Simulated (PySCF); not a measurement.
Gas-phase reaction: TaCl₅ + 2 H + NH → TaCl₄NH₂ + HCl

Method: PySCF energies plus ideal-gas RRHO corrections (1 bar). † marks an energy on the PBE0/def2-TZVP geometry and frequencies; other levels use their own. MP2 and CCSD(T) freeze the core. Open shells (unrestricted): H (multiplicity 2), NH (multiplicity 3); the rest are closed-shell singlets. B3LYP is the form with VWN-RPA correlation. Ta: scalar-relativistic def2 core potential, no spin-orbit coupling. TaCl₄NH₂: computed as isolated molecules; such fragments, hydroxides, amides, oligomers or adducts are transient or little studied in the gas. MP2 isn't extrapolated to the basis-set limit. CCSD(T) isn't extrapolated to the basis-set limit.

```
level               ΔH°(298 K), kJ
------------------  --------------
B3LYP/def2-TZVP†              -807
CCSD(T)/def2-SVP†             -773
HF/def2-TZVP†                 -555
MP2/def2-SVP†                    …
MP2/def2-TZVPP†                  …
PBE0/def2-TZVP                   …
LDA/def2-TZVP†                -928
ωB97M-V/def2-TZVP†               …
ωB97X-V/def2-TZVP†            -818
```

Some entries are withheld; supply them.


- MP2/def2-SVP†, ΔH°(298 K), kJ: -770
- MP2/def2-TZVPP†, ΔH°(298 K), kJ: -808
- PBE0/def2-TZVP, ΔH°(298 K), kJ: -793
- ωB97M-V/def2-TZVP†, ΔH°(298 K), kJ: -819
